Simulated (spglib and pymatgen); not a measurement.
Space group I4/mmm (No. 139); a = b = 4.4900 Å, c = 4.1950 Å, α = β = γ = 90.00°

```csv
atom,site,symmetry,x,y,z
Ca,2a,4/mmm,0.0000,0.0000,0.0000
```

Task: List all atoms of the conventional cell.

Result: 2 atoms, in fractional coordinates:

```tsv
atom	x	y	z
Ca	0.0000	0.0000	0.0000
Ca	0.5000	0.5000	0.5000
```

The structure is the DFT-relaxed one (GGA, GGA+U or r2SCAN) of Materials Project entry mp-166. Analysis: spglib and pymatgen, 0.01 Å.
